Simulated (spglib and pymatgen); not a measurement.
Space group I4/mmm (No. 139); a = b = 3.907 Å, c = 12.008 Å, α = β = γ = 90.00°

```tsv
atom	site	symmetry	x	y	z
Sm	4e	4mm	0.0000	0.0000	0.3502
Cu	2a	4/mmm	0.0000	0.0000	0.0000
O	4d	-4m2	0.0000	0.5000	0.2500
O	4c	mmm.	0.0000	0.5000	0.0000
```

The cell is strained by +3 % along [010]; perpendicular directions and fractional coordinates are kept.

Q: Give the symmetry of the changed crystal and its independent sites.

A: Orthorhombic, point group mmm (order 8, from 16), Pearson symbol oI14. (No energy is implied.) Sites in one of the equivalent settings:

Space group Immm (No. 71); a = 3.907 Å, b = 4.024 Å, c = 12.008 Å, α = β = γ = 90.00°

```tsv
atom	site	symmetry	x	y	z
Sm	4i	mm2	0.0000	0.0000	0.3502
Cu	2a	mmm	0.0000	0.0000	0.0000
O	4j	mm2	0.0000	0.5000	0.2500
O	2d	mmm	0.0000	0.5000	0.0000
O	2b	mmm	0.5000	0.0000	0.0000
```

Coordinates from mp-4210 of the Materials Project (computed, not measured). (spglib and pymatgen; tolerance 0.01 Å.)
